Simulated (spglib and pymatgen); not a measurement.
Simulated powder pattern, Co Kα, λ = 1.79026 Å (kinematic, ideal powder, no thermal factors, no anomalous dispersion; the 14 strongest lines at most, above 1 %, up to 2θ = 90°):

```csv
2θ (°),I/Imax (%)
19.35,100
25.11,28
26.87,78
27.77,66
32.13,45
32.84,100
35.91,25
37.64,36
40.17,68
46.69,29
47.52,41
53.34,25
54.49,26
57.35,32
```

Problem. Which structure gives this pattern?
(A) Ce3SnN, Pm-3m (No. 221), a = b = c = 4.9733 Å, α = β = γ = 90.00°
(B) PbCN2, Pna2₁ (No. 33), a = 5.6010 Å, b = 12.1064 Å, c = 3.9048 Å, α = β = γ = 90.00°
(C) Ce2(CN2)3, C2/m (No. 12), a = 15.0208 Å, b = 3.9885 Å, c = 5.3607 Å, α = γ = 90.00°, β = 96.57°
(D) Tl2CN2, P-1 (No. 2), a = 5.3229 Å, b = 6.8537 Å, c = 9.8510 Å, α = 99.24°, β = 98.54°, γ = 112.29°

Solution. C, Ce2(CN2)3, C2/m (No. 12), a = 15.0208 Å, b = 3.9885 Å, c = 5.3607 Å, α = γ = 90.00°, β = 96.57°

Other candidates: Ce3SnN, DFT-relaxed, Materials Project mp-1206922; Tl2CN2, DFT-relaxed, Materials Project mp-570443; PbCN2, DFT-relaxed, Materials Project mp-619032.

Coordinates from mp-1213867 of the Materials Project (computed, not measured). (spglib and pymatgen; tolerance 0.01 Å.)
